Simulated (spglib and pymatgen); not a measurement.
```yaml
crystal:
  lattice:
    - [-3.31090, 3.31090, 3.03457]
    - [3.31090, -3.31090, 3.03457]
    - [3.31090, 3.31090, -3.03457]
  atoms:
    - { symbol: Ta, position: [0.00986, 0.50986, 0.50000] }
    - { symbol: Ta, position: [0.25986, 0.25986, 0.00000] }
    - { symbol: V, position: [0.49784, 0.99784, 0.50000] }
    - { symbol: V, position: [0.74784, 0.74784, 0.00000] }
    - { symbol: O, position: [0.49211, 0.69391, 0.20180] }
    - { symbol: O, position: [0.44391, 0.74211, 0.70180] }
    - { symbol: O, position: [0.49211, 0.29031, 0.79820] }
    - { symbol: O, position: [0.04031, 0.74211, 0.29820] }
    - { symbol: O, position: [0.00404, 0.20212, 0.19808] }
    - { symbol: O, position: [0.95212, 0.25404, 0.69808] }
    - { symbol: O, position: [0.00404, 0.80596, 0.80192] }
    - { symbol: O, position: [0.55596, 0.25404, 0.30192] }
```

Question: Compute the reciprocal basis b1, b2, b3 (a_i·b_j = 2π δ_ij).

Answer: rows in 1/Å:
```
0.0000  0.9489  1.0353
0.9489  0.0000  1.0353
0.9489  0.9489  0.0000
```

Zone volume 1.864 Å⁻³.

Question: How many irreducible k-points remain of a Γ-centred 8×8×8 mesh, with time reversal?

Answer: 59 of 512.

The structure is the DFT-relaxed one (GGA, GGA+U or r2SCAN) of Materials Project entry mp-755190. Analysis: spglib and pymatgen, 0.01 Å.
